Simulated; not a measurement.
**Stack of 1T-IrSe2 under 2H-NbSTe, shifted by a third of the diagonal in a perpendicular field**

Wanted: the out-of-plane response of the stack of 1T-IrSe2 under 2H-NbSTe, shifted by a third of the diagonal. A positive field points along +c.

Main program and level: unnamed code; plane-wave DFT, LDA, built-in PAW, in the first sound run; inputs show where later runs differ.

## Step 1: The structure

The cell holds 6 atoms: 2 Se, 1 Ir, 1 Te, 1 Nb and 1 S. Its edges and angles: a = 3.590 Å, b = 3.590 Å, c = 49.836 Å, α = 90.0°, β = 90.0°, γ = 120.0°. Regions: layer 1: 1T-IrSe2, 3 atoms (2 Se and 1 Ir); layer 2: 2H-NbSTe, 3 atoms (1 Te, 1 Nb and 1 S). Vacuum lies along c.

## Step 2: Relaxing the slab

The starting cell is a guess, so the in-plane lattice and the atoms are relaxed first, with the slab cut off from its images along the normal.

input.yaml reads:

```yaml
crystal:
  lattice:
    - [3.5903195, 0.0, 0.0]
    - [-1.79515975, 3.1093078947, 0.0]
    - [0.0, 0.0, 49.8361966959]
  atoms:
    - { symbol: Se, position: [0.6666666667, 0.3333333333, 0.4053278809] }
    - { symbol: Ir, position: [0.0, 0.0, 0.4334921734], spin: 1.0 }
    - { symbol: Se, position: [0.3333333333, 0.6666666667, 0.4616564657] }
    - { symbol: Te, position: [0.6666666667, 0.3333333333, 0.5258668231] }
    - { symbol: Nb, position: [0.3333333333, 0.6666666667, 0.5655046533], spin: 1.0 }
    - { symbol: S, position: [0.6666666667, 0.3333333333, 0.5946721191] }
  periodic: [true, true, false]
magnetization:
  spin_polarized: true
kpoints:
  mp_grid: { grid: [12, 12, 1] }
hamiltonian:
  xc: lda
scf:
  occupations: { method: fermi_dirac, width: 0.05 }
  convergence: { dr2_threshold: 1.0e-09 }
relax:
  f_tol: 0.004
  max_steps: 90
  cell: {}
output:
  write_potential: true
  write_density: true
  volumetric_format: npy
```

Launch:

```bash
> dft run input.yaml --threads 4 --pin off --max-ram 12288MiB --backend cpu --events-out ev --progress --plain --runs-dir out
```

Numbers of over 12 decimals in the logs are rounded to 6 here.

Output:

```text
Warning: relax.cell: scf.convergence.dr2_threshold = 1e-9 eV is looser than the 1.58828589559e-10 eV advised for a relaxation that steers and ends on the stress (1e-10 eV for each atom of the cell: 6, times the square of relax.cell.stress_2d_tol = 0.05 N/m over 19.4 Å (the atoms' height at the walk's start and 5 Å past either face), 2.573e-2 GPa, over a crystal's default 0.05). What an SCF threshold leaves in a stress goes as its square root, and in the free energy as the threshold itself, and one threshold admits the most on a small cell: [figures from the program's tests cut] Set scf.convergence.dr2_threshold to 1.58828589559e-10 eV or tighter. [rest of the remark cut]
Engine: dft, x86_64-unknown-linux-gnu
Pseudopotentials: kind: paw
Pseudopotential: Se, paw, valence charge 16, recommended cutoff 420 eV (normal), Se.paw
Pseudopotential: Ir, paw, valence charge 17, recommended cutoff 420 eV (normal), Ir.paw
Pseudopotential: Te, paw, valence charge 16, recommended cutoff 420 eV (normal), Te.paw
Pseudopotential: Nb, paw, valence charge 13, recommended cutoff 420 eV (normal), Nb.paw
Pseudopotential: S, paw, valence charge 6, recommended cutoff 420 eV (normal), S.paw
Functional definition: SPW92
  exchange = slater_x
  correlation = pw_c
Crystal: 6 atoms, lattice volume = 556.342 Å³
Basis set: ecut = 420 eV, 10661 PW (Γ)
Bands: 52, of which v1, the nominal top of the filled ones, is band 42 counted from 1 (41 counted from 0)
Symmetry: 6 space group operations
Space group: P3m1 (ITA 156), of the structure as read, at distance tolerance 8.2e-5 Å
Magnetic group: BNS 156.49 (UNI 1279), of the structure as read, at distance tolerance 8.2e-5 Å
k-points: 19 of 144 (time reversal used)
Non-local potential: Se, projectors of the file, l = 0: 2, l = 1: 2, l = 2: 3, l = 3: 1
Non-local potential: Ir, projectors of the file, l = 0: 3, l = 1: 2, l = 2: 2, l = 3: 1
Non-local potential: Te, projectors of the file, l = 0: 2, l = 1: 2, l = 2: 2, l = 3: 2
Non-local potential: Nb, projectors of the file, l = 0: 3, l = 1: 2, l = 2: 2, l = 3: 1
Non-local potential: S, projectors of the file, l = 0: 2, l = 1: 2, l = 2: 2
PAW form: soft (Blöchl's): semilocal exchange-correlation on the pseudo side does not see the compensation charge
PAW frozen core: Se, regenerated for the run's functional, and the local potential with it (the file was generated under x = pbe(κ = 0.804, μ = 0.219515), c = pbe(β = 0.066725))
PAW frozen core: Ir, regenerated for the run's functional, and the local potential with it (the file was generated under x = pbe(κ = 0.804, μ = 0.219515), c = pbe(β = 0.066725))
PAW frozen core: Te, regenerated for the run's functional, and the local potential with it (the file was generated under x = pbe(κ = 0.804, μ = 0.219515), c = pbe(β = 0.066725))
PAW frozen core: Nb, regenerated for the run's functional, and the local potential with it (the file was generated under x = pbe(κ = 0.804, μ = 0.219515), c = pbe(β = 0.066725))
PAW frozen core: S, regenerated for the run's functional, and the local potential with it (the file was generated under x = pbe(κ = 0.804, μ = 0.219515), c = pbe(β = 0.066725))
PAW one-centre angular grid: Se, 590 points (default); XC on 64 Gauss nodes
PAW one-centre angular grid: Ir, 590 points (default); XC on 64 Gauss nodes
PAW one-centre angular grid: Te, 590 points (default); XC on 64 Gauss nodes
PAW one-centre angular grid: Nb, 590 points (default); XC on 64 Gauss nodes
PAW one-centre angular grid: S, 110 points (default); XC on 64 Gauss nodes
Initial density: superposition of atomic densities (neutral atoms: chi_scale 0, normalization atom)
Starting moments: Σ|m| = 2 μB on 2 of 6 sites
Initial wavefunctions: pseudopotential atomic-orbital guess
Functional: x = slater, c = lda
SCF iter   1: F=—  HF=-34571.781970 eV  |F-HF|=—  |Δ(HF+E_count)|=         —  Δρ=1.37e-2 (↑1.37e-2 ↓1.04e-2)  dr2=4.65e0  dr2_m=6.07e-2  M=1.632 μB ∫|m|=1.720 μB  β_m=0.30  ethr=3.10e-3  ⟨swp⟩=19.0  Hψ=13189  notcnv=0  defer=7
Mixer restart at iter 1: flushing history
preconditioner: auto → LDOS  [metal: Δε(μ)=0.016 eV  Ē_g=8.449 eV  σ=0.050 eV  W_gap=0.08  n_scr=30 (ndim 8)  ℏωp=9.7 eV  f_vac=0.737  D(μ)=4.69/eV (n_scr^D=18)]
spin=Collinear: LDOS preconditioning applied to the charge; magnetization (m = ρ↑ − ρ↓) channel mixes plain (no charge-response kernel on spin).
SCF iter   2: F=—  HF=-34571.431631 eV  |F-HF|=—  |Δ(HF+E_count)|=   3.50e-1  Δρ=9.04e-3 (↑9.04e-3 ↓6.78e-3)  dr2=1.79e0  dr2_m=3.70e-2  M=1.576 μB ∫|m|=1.647 μB  β_m=0.50  ethr=3.10e-3  ⟨swp⟩=2.9  Hψ=3257  notcnv=0  defer=100
SCF iter   3: F=—  HF=-34571.513493 eV  |F-HF|=—  |Δ(HF+E_count)|=   8.19e-2  Δρ=2.63e-3 (↑2.63e-3 ↓2.33e-3)  dr2=5.25e-2  dr2_m=1.36e-2  M=1.364 μB ∫|m|=1.409 μB  β_m=0.64  ethr=2.13e-3  ⟨swp⟩=3.3  Hψ=3840  notcnv=0  defer=100
SCF iter   4: F=—  HF=-34571.621261 eV  |F-HF|=—  |Δ(HF+E_count)|=         —  Δρ=3.49e-3 (↑3.49e-3 ↓3.49e-3)  dr2=2.88e-3  dr2_m=6.16e-2  M=0.644 μB ∫|m|=0.666 μB  β_m=0.64  ethr=6.25e-5  ⟨swp⟩=2.7  Hψ=4373  notcnv=0  defer=106
SCF iter   5: F=—  HF=-34571.613570 eV  |F-HF|=—  |Δ(HF+E_count)|=   7.69e-3  Δρ=1.79e-3 (↑1.79e-3 ↓1.78e-3)  dr2=3.38e-3  dr2_m=1.62e-2  M=0.476 μB ∫|m|=0.489 μB  β_m=0.82  ethr=3.43e-6  ⟨swp⟩=3.6  Hψ=4612  notcnv=0  defer=106
SCF iter   6: F=—  HF=-34571.612286 eV  |F-HF|=—  |Δ(HF+E_count)|=   1.28e-3  Δρ=7.58e-4 (↑6.88e-4 ↓7.58e-4)  dr2=9.50e-3  dr2_m=2.49e-3  M=0.279 μB ∫|m|=0.285 μB  β_m=0.86  ethr=3.43e-6  ⟨swp⟩=3.4  Hψ=4420  notcnv=0  defer=106
SCF iter   7: F=—  HF=-34571.612171 eV  |F-HF|=—  |Δ(HF+E_count)|=   1.14e-4  Δρ=3.87e-4 (↑3.37e-4 ↓3.87e-4)  dr2=2.48e-3  dr2_m=6.45e-4  M=0.195 μB ∫|m|=0.199 μB  β_m=0.93  ethr=3.43e-6  ⟨swp⟩=2.6  Hψ=3120  notcnv=0  defer=106
SCF iter   8: F=—  HF=-34571.612504 eV  |F-HF|=—  |Δ(HF+E_count)|=   3.33e-4  Δρ=1.79e-4 (↑1.79e-4 ↓1.40e-4)  dr2=4.01e-4  dr2_m=1.15e-4  M=0.077 μB ∫|m|=0.086 μB  β_m=0.94  ethr=2.95e-6  ⟨swp⟩=2.8  Hψ=3205  notcnv=0  defer=106
SCF iter   9: F=—  HF=-34571.612650 eV  |F-HF|=—  |Δ(HF+E_count)|=   1.45e-4  Δρ=1.07e-4 (↑1.07e-4 ↓7.62e-5)  dr2=1.80e-3  dr2_m=2.89e-5  M=0.030 μB ∫|m|=0.038 μB  β_m=0.92  ethr=4.77e-7  ⟨swp⟩=3.0  Hψ=3986  notcnv=0  defer=106  recentre
SCF iter  10: F=—  HF=-34571.612631 eV  |F-HF|=—  |Δ(HF+E_count)|=   1.88e-5  Δρ=3.43e-5 (↑3.16e-5 ↓3.43e-5)  dr2=1.61e-5  dr2_m=3.42e-6  M=0.012 μB ∫|m|=0.015 μB  β_m=0.87  ethr=4.77e-7  ⟨swp⟩=3.3  Hψ=4023  notcnv=0  defer=106
[...]
relax step   6: F+E_penalty+E_count = -34571.95461219 eV  Δ(F+E_penalty+E_count) = -2.109e-4 eV  max|allowed force component| = 1.873e-2 eV/Å  Δτ_max = 0.0208 Å  P = -0.026 N/m  Ω = 546.935 Å³  energy of the carried Pulay correction = +3.996e-4 eV  fix = [c, alpha, beta]  reactions: c -0.000 N/m  (11 SCF iters, accepted)
[...]
relax step   7: F+E_penalty+E_count = -34571.95471121 eV  Δ(F+E_penalty+E_count) = -9.902e-5 eV  max|allowed force component| = 9.705e-3 eV/Å  Δτ_max = 0.0071 Å  P = +0.004 N/m  Ω = 546.560 Å³  energy of the carried Pulay correction = +4.156e-4 eV  fix = [c, alpha, beta]  reactions: c +0.000 N/m  (9 SCF iters, accepted)
[...]
relax step   8: F+E_penalty+E_count = -34571.95471564 eV  Δ(F+E_penalty+E_count) = -4.429e-6 eV  max|allowed force component| = 3.476e-3 eV/Å  Δτ_max = 0.0010 Å  P = -0.012 N/m  Ω = 546.564 Å³  energy of the carried Pulay correction = +4.155e-4 eV  fix = [c, alpha, beta]  reactions: c -0.000 N/m  (7 SCF iters, accepted)
Initial wavefunctions: pseudopotential atomic-orbital guess (no wavefunctions were taken with the density)
iter 1 solved again at ethr=1.41e-7 eV; its pass at ethr=3.10e-3 eV (dr2=1.18e-4 eV) is discarded
SCF iter   1: F=—  HF=-34571.954222 eV  |F-HF|=—  |Δ(HF+E_count)|=         —  Δρ=5.07e-6 (↑5.07e-6 ↓5.07e-6)  dr2=4.92e-7  dr2_m=4.04e-13  M=0.000 μB ∫|m|=0.000 μB  β_m=0.65  ethr=1.41e-7  ⟨swp⟩=6.7  Hψ=22934  notcnv=0
spin=Collinear: LDOS preconditioning applied to the charge; magnetization (m = ρ↑ − ρ↓) channel mixes plain (no charge-response kernel on spin).
SCF iter   2: F=—  HF=-34571.954290 eV  |F-HF|=—  |Δ(HF+E_count)|=   6.87e-5  Δρ=1.88e-6 (↑1.88e-6 ↓1.88e-6)  dr2=4.70e-8  dr2_m=8.87e-14  M=0.000 μB ∫|m|=0.000 μB  β_m=0.51  ethr=5.86e-10  ⟨swp⟩=3.9  Hψ=4846  notcnv=0
SCF iter   3: F=—  HF=-34571.954290 eV  |F-HF|=—  |Δ(HF+E_count)|=   5.96e-9  Δρ=9.52e-7 (↑9.52e-7 ↓9.52e-7)  dr2=1.28e-8  dr2_m=4.40e-14  M=0.000 μB ∫|m|=0.000 μB  β_m=0.71  ethr=5.60e-11  ⟨swp⟩=2.9  Hψ=3920  notcnv=0
SCF iter   4: F=—  HF=-34571.954290 eV  |F-HF|=—  |Δ(HF+E_count)|=   1.12e-8  Δρ=1.08e-7 (↑1.08e-7 ↓1.08e-7)  dr2=3.88e-9  dr2_m=8.64e-15  M=0.000 μB ∫|m|=0.000 μB  β_m=0.66  ethr=1.53e-11  ⟨swp⟩=2.2  Hψ=3339  notcnv=0
SCF iter   5: F=-34571.954290 eV  HF=-34571.954290 eV  |F-HF|=1.60e-10  |Δ(HF+E_count)|=  5.09e-10  Δρ=3.83e-8 (↑3.83e-8 ↓3.78e-8)  dr2=1.58e-10  dr2_m=1.17e-15  M=0.000 μB ∫|m|=0.000 μB  ethr=1.19e-12  ⟨swp⟩=14.7  Hψ=14656  notcnv=0
the starting moments were not kept: the SCF closed with an absolute magnetisation of 4.1e-7 μB, where they sum to 2 μB in size (2 sites). That is at most 0.1 of that sum. Measured as dr2_m measures the in/out step, that magnetisation stands 2.0e-14 eV from none, at or under the dr2_threshold of 1.0e-9 eV: it is no larger than a step whose dr2_m would equal this threshold.
SCF 9 converged in 5 iterations: F = -34571.954290 eV  dr2 = 1.58e-10
relax step   9: F+E_penalty+E_count = -34571.95429039 eV  Δ(F+E_penalty+E_count) = +4.253e-4 eV  max|allowed force component| = 3.490e-3 eV/Å  Δτ_max = 0.0000 Å  P = -0.010 N/m  Ω = 546.564 Å³  fix = [c, alpha, beta]  reactions: c -0.000 N/m  stress off target by 1.01e-2 N/m on what of the cell is left free  SCF on the basis re-selected at this cell (its energy is not comparable with the rows above)  (5 SCF iters)
basis re-selected at this cell: Δ(F+E_penalty+E_count) = +4.253e-4 eV, ΔP = +0.002 N/m vs the last step (what re-selecting the basis moved, of the pressure what is left beyond the Pulay correction that the steps carried, after the strain that the cell walked since its last selection, with what the two solves' SCF thresholds leave and, on support functions, any second-order correction that the steps lacked; it is no m [...]
WARN: The output density's exchange-correlation potential varies sharply where the density is thin. Do not read a vacuum level from v_tot or v_xc, or from such a field of the output density. On a cell that repeats whose density bears no net charge and no dipole along the vacuum's axis use v_es (v_loc + v_h of the components); under efield.dipole_correction with no amplitude use v_es + v_field, which holds any externa [...]
SCF converged after 5 iterations
Magnetization: 0.0000 μB (42.0000 up, 42.0000 down)
Absolute magnetization: 0.0000 μB (∫|ρ↑−ρ↓|, with the PAW one-centre terms)
Spin contamination: 0.0000 ħ² per cell (⟨S²⟩ above its minimum at these occupations)
Per-site moments (μB) at R_I (Å): [(4.600121641505562e-9, 1.018865), (6.648126476683924e-9, 1.004252), (5.063765498525413e-9, 1.004252), (7.838508953004068e-9, 1.154187), (1.775464290081603e-7, 1.007856), (2.9701966656744394e-8, 1.007856)]
Free energy (F): -34571.954290 eV
Harris-Foulkes:  -34571.954290 eV  (|F-HF|=1.60e-10)
Internal energy: -34571.894293 eV  (E = F + TS)
E sigma→0 (E₀):  -34571.924292 eV
Entropy (-TS):   -0.059997 eV (-10.000 meV/atom)
Fermi energy:    -5.611212 eV
--- Per-component energies (eV) ---
  E_band       = -2760.816952
  E_kinetic    = 1550.578759
  E_local      = -541129.855493  (includes V_loc(G=0)·N_el)
  E_nonlocal   = -1245.878667
  E_hartree    = 269641.345679
  E_xc         = -869.515691
  E_vxc        = -903.940016  (∫ρ·V_xc dr)
  E_paw        = -20653.792374  (= ΣΔE_a)
  E_vpaw       = -314.411307  (= ΣTr[D̂ρ^β])
  E_aug_tail   = -0.001321  (compensation charges beyond the density's cutoff)
  E_ewald      = 258129.120934
  E_core_change = 6.103880  (= ΣΔE_core)
  E_smearing   = -0.059997  (= −TS)
  E_closure    = 0.000000  (closes the sum)
  Σ components = -34571.954290   (vs F -34571.954290, Δ=0.00e0)
--- Forces (eV/Å), atoms counted from 1 ---
  atom   1  Se     0.00000000     0.00000000     0.00259581
  atom   2  Ir     0.00000000    -0.00000000    -0.00043496
  atom   3  Se     0.00000000    -0.00000000    -0.00251725
  atom   4  Te     0.00000000    -0.00000000    -0.00332581
  atom   5  Nb     0.00000000    -0.00000000     0.00334177
  atom   6  S      0.00000000    -0.00000000    -0.00055058
  max |Σ_I F_I| component: 8.91e-4 eV/Å
--- 2D stress c σ (N/m, compression-positive) ---
       -0.010060       0.000000       0.000000
        0.000000      -0.010060      -0.000000
        0.000000      -0.000000      -0.000000
  P = ½ c Tr σ = -0.0101 N/m
--- Band table (eV; the first three rows and the last of 38) ---
  k-point 0 ↑: bands = [... 38 lower, -6.3356, -5.8355, -5.8355, -5.4443, -4.4071, -2.8537, -2.8537, -2.4731, ... 6 higher]
  k-point 1 ↑: bands = [... 38 lower, -6.4224, -6.0895, -5.7341, -5.0973, -4.5543, -3.0838, -2.7953, -2.7142, ... 6 higher]
  k-point 2 ↑: bands = [... 38 lower, -6.5926, -6.1446, -5.6010, -5.1415, -4.9538, -3.4539, -3.2092, -3.0252, ... 6 higher]
  k-point 18 ↓: bands = [... 38 lower, -7.4451, -7.2135, -5.9182, -5.9181, -5.5019, -4.3231, -3.4672, -3.3436, ... 6 higher]
  the weakly bound empty levels are not read free of the cell's end (no_gap_told)
--- Relaxed structure (8 steps of the walk, 8 accepted, 1 SCFs on fresh bases) ---
  F+E_penalty+E_count = -34571.95429039 eV   max|allowed force component| = 3.490e-3 eV/Å   (the final SCF, on the basis selected at the relaxed cell)
  cell:  # Å, volume = 546.5639 Å³
    - [3.558629, -2.345576387226283e-18, 0]
    - [-1.779314, 3.081863, 0]
    - [0, 0, 49.8361966959]
  atoms:
    - { symbol: Se, position: [0.666667, 0.333333, 0.413053] }
    - { symbol: Ir, position: [-4.118705744329649e-17, -1.8503717076816163e-17, 0.440562] }
    - { symbol: Se, position: [0.333333, 0.666667, 0.466769] }
    - { symbol: Te, position: [0.666667, 0.333333, 0.521126] }
    - { symbol: Nb, position: [0.333333, 0.666667, 0.559239] }
    - { symbol: S, position: [0.666667, 0.333333, 0.585771] }
```

Elapsed: 3 min, on 4 threads of Intel Xeon 6975P-C (Granite Rapids), shared host; peak memory 1.5 GiB; 11 min of CPU time.

The steps of the relaxation:

| step | energy less that of the first step (eV) | largest force component (eV/Å) | volume (Å³) |
| --- | --- | --- | --- |
| 1 | 0.0000 | 1.3918 | 556.34 |
| 2 | -0.1474 | 1.4850 | 542.92 |
| 3 | -0.2985 | 0.2617 | 540.64 |
| 4 | -0.3365 | 0.1527 | 540.89 |
| 5 | -0.3418 | 0.0458 | 545.80 |
| 6 | -0.3420 | 0.0187 | 546.93 |
| 7 | -0.3421 | 0.0097 | 546.56 |
| 8 | -0.3421 | 0.0035 | 546.56 |
| 9* | -0.3417 | 0.0035 | 546.56 |

Relaxation steps marked * repeat the geometry before them on a plane-wave basis chosen anew for their cell, so energy and pressure can jump there.

The run keeps the 6 symmetry operations that it works with, so distortions that break them were not tested.

| cell as run | before | after | change |
| --- | --- | --- | --- |
| a (Å) | 3.590 | 3.559 | -0.9 % |
| b (Å) | 3.590 | 3.559 | -0.9 % |

The atoms that moved most (Å, along periodic axes as changes of fractional coordinates times the final cell, across vacuum about the mean position):

| atom | dx | dy | dz | length |
| --- | --- | --- | --- | --- |
| S6 | 0.000 | 0.000 | -0.444 | 0.444 |
| Se1 | 0.000 | 0.000 | 0.385 | 0.385 |
| Ir2 | 0.000 | 0.000 | 0.352 | 0.352 |
| Nb5 | 0.000 | 0.000 | -0.312 | 0.312 |
| Se3 | 0.000 | 0.000 | 0.255 | 0.255 |
| Te4 | 0.000 | 0.000 | -0.236 | 0.236 |

The relaxed structure:

```xyz
6
Lattice="3.5586 0.0000 0.0000 -1.7793 3.0819 0.0000 0.0000 0.0000 49.8362" Properties=species:S:1:pos:R:3
Se    1.7793    1.0273   20.5850
Ir    0.0000    0.0000   21.9559
Se    0.0000    2.0546   23.2620
Te    1.7793    1.0273   25.9709
Nb    0.0000    2.0546   27.8703
S     1.7793    1.0273   29.1926
```

Numbers from this step:

```yaml
energy_at_zero_smearing: -34571.9243 eV
```

The lattice constant a goes from 3.590 to 3.559 Å.

[end of part 1 of 3]

[Logs are printed without paths, hosts, clocks, repeated set-up lines and the standing remarks that a program may print on its own settings, such as how far it seeks lower states.]

[Hosts, paths, dates, database ids (printed as entryN), source tags and the programs' standing remarks are cut or masked in the printed files.]

[Maps of the electrostatic potential energy from the program leave out the sawtooth potential of an applied field or a dipole correction, so their vacuum need not be flat; planar profiles and work functions include it.]
